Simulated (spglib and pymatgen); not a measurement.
**GdMg₃Ni₈ in R3m**

Space group R3m, hexagonal axes (No. 160); a = b = 4.8869 Å, c = 23.8619 Å, α = β = 90.00°, γ = 120.00°

```csv
atom,site,symmetry,x,y,z
Gd,3a,3m,0.0000,0.0000,0.9996
Mg,3a,3m,0.0000,0.0000,0.5004
Mg,3a,3m,0.0000,0.0000,0.8715
Mg,3a,3m,0.0000,0.0000,0.3794
Ni,9b,.m,0.1672,0.3343,0.2691
Ni,9b,.m,0.3367,0.1683,0.1055
Ni,3a,3m,0.0000,0.0000,0.1874
Ni,3a,3m,0.0000,0.0000,0.6881
```

Do the factor-group analysis of the Γ-point phonons.

Point group 3m, 12 atoms in the primitive cell, 36 modes. Γ = 10A1 + 2A2 + 12E. Acoustic: A1 + E. IR active: 9A1 + 11E. Raman active: 9A1 + 11E. Silent: 2A2. (Labels as in phonopy's character tables, standard setting.)

The structure is the DFT-relaxed one (GGA, GGA+U or r2SCAN) of Materials Project entry mp-1224816. By spglib and pymatgen, symprec 0.01 Å.
